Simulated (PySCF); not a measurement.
Gas-phase reaction: 3 SnCl₂ + HCl → SnHCl + 2 SnCl₃

Energies from PySCF, thermal terms from the rigid-rotor harmonic-oscillator model, ideal gas at 1 bar. † marks an energy on the PBE0/def2-TZVP geometry and frequencies. MP2 and CCSD(T) freeze the core. Open shells (unrestricted): SnCl₃ (multiplicity 2); the rest are closed-shell singlets. Sn: scalar-relativistic def2 core potential, no spin-orbit coupling. SnHCl, SnCl₃: computed as isolated molecules; such fragments, hydroxides, amides, oligomers or adducts are transient or little studied in the gas. MP2 isn't extrapolated to the basis-set limit; its ΔH°(298 K) is 172.9 kJ in def2-SVP and 230.7 kJ in def2-TZVPP. CCSD(T) isn't extrapolated to the basis-set limit. The harmonic model lacks anharmonicity and excited electronic states, which grow with temperature; levels with a mode under 35 cm⁻¹ are left out. Soft modes under 120 cm⁻¹ make the harmonic entropy rough for SnCl₂, SnCl₃.

ΔH° and ΔS° at 298 K: BLYP/def2-TZVP† 238 kJ, -128 J/K; CCSD(T)/def2-SVP† 187 kJ, -128 J/K; HF/def2-TZVP† 150 kJ, -128 J/K; MP2/def2-TZVPP† 231 kJ, -128 J/K.

With the heat capacities included, give log10 K (1 bar) at 600, 1000, 1200, 1600, 1800 K from BLYP/def2-TZVP†, CCSD(T)/def2-SVP†, HF/def2-TZVP†, MP2/def2-TZVPP†.


| T (K) | BLYP/def2-TZVP† | CCSD(T)/def2-SVP† | HF/def2-TZVP† | MP2/def2-TZVPP† |
|---|---|---|---|---|
| 600 | -27.3 | -22.8 | -19.7 | -26.7 |
| 1000 | -18.9 | -16.2 | -14.3 | -18.5 |
| 1200 | -16.7 | -14.4 | -12.9 | -16.4 |
| 1600 | -13.9 | -12.3 | -11.1 | -13.7 |
| 1800 | -13.0 | -11.5 | -10.5 | -12.8 |
